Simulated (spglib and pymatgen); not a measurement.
A powder of Sr₂ZnWO₆ is tetragonal.

Simulated powder pattern, Cu Kα, λ = 1.54184 Å (kinematic, ideal powder, no thermal factors, no anomalous dispersion; the 18 strongest lines at most, above 1 %, up to 2θ = 90°):

```
2θ (°)  I/Imax (%)
------  ----------
19.08           29
21.78          5.1
22.20          8.8
31.30          100
31.60           53
36.65          5.2
37.18           11
44.40           17
45.30           30
49.15          4.5
55.51           22
56.09           43
65.30           19
65.99          8.6
73.53          9.1
74.85          7.8
75.02           10
83.03          9.0
```

What lattice and cell parameters give these lines?

Centring I, a = b = 5.6623 Å, c = 8.1617 Å, α = β = γ = 90.00°. Lines: 19.08° (101), 21.78° (002), 22.20° (110), 31.30° (112), 31.60° (200), 36.65° (103), 37.18° (211)+(121), 44.40° (004), 45.30° (220), 49.15° (213)+(123), 55.51° (204), 56.09° (312)+(132), 65.30° (224), 65.99° (400), 73.53° (116), 74.85° (332), 75.02° (240)+(420), 83.03° (404). The structure behind the pattern has space group I4/m (No. 87); the lines alone need not fix it.

The structure is the DFT-relaxed one (GGA, GGA+U or r2SCAN) of Materials Project entry mp-1079778. Analysis: spglib and pymatgen, 0.01 Å.
